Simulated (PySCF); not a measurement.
Gas-phase reaction: 2 B + 2 N₂H₂ → 2 HBNH + N₂

Method: PySCF energies plus ideal-gas RRHO corrections (1 bar). † marks an energy on the PBE0/def2-TZVP geometry and frequencies; other levels use their own. CCSD(T) freezes the core. 6-31G* has spherical d functions here. Open shells (unrestricted): B (multiplicity 2, electronic degeneracy 6); the rest are closed-shell singlets. Spin-orbit splitting is ignored; it lowers the true energy and changes the entropy of B. HBNH: computed as isolated molecules; such fragments, hydroxides, amides, oligomers or adducts are transient or little studied in the gas. CCSD(T) isn't extrapolated to the basis-set limit; its ΔH°(298 K) is -1430.0 kJ in def2-SVP and -1409.8 kJ in def2-TZVPP. The harmonic model lacks anharmonicity and excited electronic states, which grow with temperature; levels with a mode under 35 cm⁻¹ are left out.

ΔH° and ΔS° at 298 K: CCSD(T)/def2-SVP† -1430 kJ, -132 J/K; CCSD(T)/def2-TZVPP† -1410 kJ, -132 J/K; HF/6-31G* -1305 kJ, -137 J/K; PBE/def2-TZVP† -1454 kJ, -132 J/K; PBE0/def2-QZVP† -1441 kJ, -132 J/K; ωB97M-V/def2-TZVP† -1460 kJ, -132 J/K.

Q: With the heat capacities included, give log10 K (1 bar) at 600, 800, 1000, 1400, 2000 K from CCSD(T)/def2-SVP†, CCSD(T)/def2-TZVPP†, HF/6-31G*, PBE/def2-TZVP†, PBE0/def2-QZVP†, ωB97M-V/def2-TZVP†.

A: 
```csv
T (K),CCSD(T)/def2-SVP†,CCSD(T)/def2-TZVPP†,HF/6-31G*,PBE/def2-TZVP†,PBE0/def2-QZVP†,ωB97M-V/def2-TZVP†
600,117.8,116.0,106.6,119.8,118.7,120.4
800,86.8,85.4,78.3,88.3,87.5,88.8
1000,68.2,67.1,61.4,69.4,68.8,69.8
1400,47.0,46.3,42.0,47.9,47.4,48.1
2000,31.1,30.6,27.6,31.8,31.4,31.9
```
